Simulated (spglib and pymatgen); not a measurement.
Total pair distribution g(r) of the ideal crystal, all pairs weighted alike, broadened by a Gaussian of σ = 0.08 Å:

```csv
r (Å),g(r)
2.3,0.00
2.4,0.04
2.5,0.56
2.6,1.62
2.7,0.99
2.8,0.19
2.9,0.96
3.0,3.35
3.1,3.47
3.2,2.77
3.3,2.93
3.4,2.31
3.5,1.83
3.6,0.89
3.7,0.12
3.8,0.00
3.9,0.00
4.0,0.01
4.1,0.11
4.2,0.52
4.3,0.52
4.4,0.12
4.5,0.22
4.6,1.09
4.7,1.76
4.8,1.47
4.9,1.79
5.0,1.26
5.1,0.31
5.2,0.16
5.3,0.68
5.4,1.08
5.5,1.13
5.6,0.88
5.7,1.07
5.8,2.39
5.9,2.26
6.0,1.60
```

**Question.** To which candidate does the pair distribution belong?
A) Zr6FeSn2, P-62m (No. 189), a = b = 7.9784 Å, c = 3.5253 Å, α = β = 90.00°, γ = 120.00°
B) Zr2FeCo3, R-3m, hexagonal axes (No. 166), a = b = 5.0100 Å, c = 11.8100 Å, α = β = 90.00°, γ = 120.00°
C) ZrSnTe, P4/nmm, origin choice 1 (No. 129), a = b = 4.0971 Å, c = 8.7858 Å, α = β = γ = 90.00°
D) ZrCuSn, Pnma (No. 62), a = 6.6938 Å, b = 4.3263 Å, c = 7.7185 Å, α = β = γ = 90.00°

**Answer.** A, Zr6FeSn2, P-62m (No. 189), a = b = 7.9784 Å, c = 3.5253 Å, α = β = 90.00°, γ = 120.00°

Other candidates: Zr2FeCo3, DFT-relaxed, Materials Project mp-1215554; ZrCuSn, DFT-relaxed, Materials Project mp-1101867; ZrSnTe, DFT-relaxed, Materials Project mp-9289.

Structure: Materials Project mp-1207263, relaxed with DFT. By spglib and pymatgen, symprec 0.01 Å.
